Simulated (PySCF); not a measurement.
Gas-phase reaction: 4 C2H3Cl + Cl = 5 CHCl + C3H7 (n-propyl)

Energies from PySCF (xtb for GFN2), thermal terms from the rigid-rotor harmonic-oscillator model, ideal gas at 1 bar. † marks an energy on the PBE0/def2-TZVP geometry and frequencies; other levels use their own. MP2 and CCSD(T) freeze the core. Open shells (unrestricted): Cl (multiplicity 2, electronic degeneracy 6), C3H7 (n-propyl) (multiplicity 2); the rest are closed-shell singlets. GFN2 has no spin-polarisation term. Spin-orbit splitting is ignored; it lowers the true energy and changes the entropy of Cl. B3LYP is the form with VWN-RPA correlation. No R ln 2 is added for the mirror-image form of C3H7 (n-propyl). MP2 isn't extrapolated to the basis-set limit; its ΔH°(298 K) is 1654.8 kJ in def2-SVP and 1593.8 kJ in def2-TZVPP. CCSD(T) isn't extrapolated to the basis-set limit. The harmonic model lacks anharmonicity and excited electronic states, which grow with temperature; levels with a mode under 35 cm⁻¹ are left out. Internal rotation in C3H7 (n-propyl) is treated as a harmonic vibration of one conformer, which makes the entropy rough. Warning, large T1 diagnostic: CHCl (CCSD(T)/def2-SVP†). Warning, point group unlike the PBE0 one: C3H7 (n-propyl) (GFN2-xTB).

```tsv
level	ΔE electronic, kJ	ΔH°(298 K), kJ	ΔS°(298 K), J/K	ΔG°(2000 K), kJ
B3LYP/def2-TZVP†	1533	1477	240	996
BLYP/def2-TZVP†	1494	1439	240	958
CCSD(T)/def2-SVP†	1588	1533	240	1052
GFN2-xTB	1529	1479	240	1009
M06-2X/def2-TZVP†	1571	1516	240	1035
MP2/def2-SVP†	1710	1655	240	1174
MP2/def2-TZVPP†	1649	1594	240	1113
PBE/def2-TZVP†	1551	1496	240	1014
```
ΔH° is lowest at BLYP/def2-TZVP† and highest at MP2/def2-SVP†. No reference value is set beside these.
